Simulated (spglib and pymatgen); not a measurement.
Space group Pmc2₁ (No. 26); a = 3.2509 Å, b = 5.6865 Å, c = 5.0658 Å, α = β = γ = 90.00°

| atom | site | symmetry | x | y | z |
|---|---|---|---|---|---|
| Mn | 2a | m.. | 0.0000 | 0.4565 | 0.4996 |
| Co | 2b | m.. | 0.5000 | 0.0514 | 0.4990 |
| P | 2b | m.. | 0.5000 | 0.6805 | 0.3103 |
| P | 2a | m.. | 0.0000 | 0.1671 | 0.1911 |

Question: What layers does a cut along (100) meet, and what is the surface unit cell?

Answer: Surface mesh 5.066 Å × 5.687 Å, angle 90.0°, area 28.81 Å². The stacking repeats (up to a lateral shift) every 3.251 Å. Layers (atoms within 0.1 Å grouped), per mesh:

| layer | height (Å) | atoms | gap to next (Å) |
|---|---|---|---|
| 1 | 0.00 | Mn2 P2 | 1.63 |
| 2 | 1.63 | Co2 P2 | 1.63 |

Coordinates from mp-1221679 of the Materials Project (computed, not measured). By spglib and pymatgen, symprec 0.01 Å.
